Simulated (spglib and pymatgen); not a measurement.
Space group Pnma (No. 62); a = 7.6982 Å, b = 10.8088 Å, c = 7.5766 Å, α = 90.00°, β = 90.00°, γ = 90.00°

```
atom  site  symmetry       x       y       z
----  ----  --------  ------  ------  ------
Ba      4c       .m.  0.4822  0.2500  0.0761
Ba      8d         1  0.2104  0.5398  0.2101
Si      4c       .m.  0.0375  0.2500  0.9886
O       4b        -1  0.0000  0.0000  0.5000
```

### Question
Which lines does a powder of this crystal give with Cu Kα1 radiation (λ = 1.54056 Å)?

### Answer
Simulated powder pattern, Cu Kα1, λ = 1.54056 Å (kinematic, ideal powder, no thermal factors, no anomalous dispersion; the 30 strongest lines at most, above 1 %, up to 2θ = 90°):

| 2θ (°) | d (Å) | I/Imax (%) | hkl |
|---|---|---|---|
| 16.39 | 5.404 | 12 | (020) |
| 16.40 | 5.400 | 25 | (101) |
| 23.27 | 3.820 | 20 | (121) |
| 25.94 | 3.432 | 13 | (201) |
| 26.20 | 3.399 | 19 | (102) |
| 27.24 | 3.271 | 25 | (211) |
| 27.39 | 3.254 | 52 | (031) |
| 27.49 | 3.242 | 27 | (112) |
| 28.44 | 3.135 | 100 | (220) |
| 28.76 | 3.102 | 71 | (022) |
| 30.84 | 2.897 | 21 | (221) |
| 31.06 | 2.877 | 13 | (122) |
| 33.12 | 2.702 | 30 | (040) |
| 33.15 | 2.700 | 59 | (202) |
| 36.12 | 2.485 | 8.4 | (231) |
| 36.51 | 2.459 | 13 | (013) |
| 36.95 | 2.430 | 9.6 | (301) |
| 43.50 | 2.079 | 9.1 | (051) |
| 47.19 | 1.925 | 9.2 | (400) |
| 47.57 | 1.910 | 21 | (242) |
| 48.78 | 1.865 | 11 | (401) |
| 49.78 | 1.830 | 9.7 | (332) |
| 49.81 | 1.829 | 26 | (251) |
| 50.03 | 1.822 | 20 | (233) |
| 51.81 | 1.763 | 8.2 | (421) |
| 52.51 | 1.741 | 12 | (124) |
| 55.94 | 1.642 | 12 | (053) |
| 56.20 | 1.635 | 8.2 | (422) |
| 61.21 | 1.513 | 9.3 | (071) |
| 76.34 | 1.246 | 8.5 | (273) |

The structure is the DFT-relaxed one (GGA, GGA+U or r2SCAN) of Materials Project entry mp-755363. Worked out with spglib and pymatgen to 0.01 Å.
